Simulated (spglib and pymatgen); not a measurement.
# Er$_{2}$C(NO)$_{2}$ structure problem

A powder of Er2C(NO)2 is trigonal.

Simulated powder pattern, Co Kα, λ = 1.79026 Å (kinematic, ideal powder, no thermal factors, no anomalous dispersion; the 18 strongest lines at most, above 1 %, up to 2θ = 90°):

```csv
2θ (°),I/Imax (%)
12.60,52
25.35,18
32.52,17
35.00,100
38.43,19
41.68,45
51.20,20
58.03,27
59.64,7.3
62.74,24
64.33,9.5
68.12,2.5
69.60,15
71.77,20
73.95,9.5
76.02,8.5
81.02,5.2
82.32,2.3
```

### Question
Assign Miller indices and find the cell.

### Answer
Centring P, a = 3.6911 Å, b = 3.6911 Å, c = 8.1600 Å, α = 90.00°, β = 90.00°, γ = 120.00°. Lines: 12.60° (0001), 25.35° (0002), 32.52° (1 0 -1 0), 35.00° (0 1 -1 1)+(1 0 -1 1), 38.43° (0003), 41.68° (1 0 -1 2)+(0 1 -1 2), 51.20° (0 1 -1 3)+(1 0 -1 3), 58.03° (1 1 -2 0), 59.64° (1 1 -2 1), 62.74° (0 1 -1 4)+(1 0 -1 4), 64.33° (1 1 -2 2), 68.12° (2 0 -2 0), 69.60° (2 0 -2 1)+(0 2 -2 1), 71.77° (1 1 -2 3), 73.95° (0 2 -2 2)+(2 0 -2 2), 76.02° (1 0 -1 5)+(0 1 -1 5), 81.02° (2 0 -2 3)+(0 2 -2 3), 82.32° (0006). The structure behind the pattern has space group P-3m1 (No. 164); the lines alone need not fix it.

The structure is the DFT-relaxed one (GGA, GGA+U or r2SCAN) of Materials Project entry mp-6574. By spglib and pymatgen, symprec 0.01 Å.
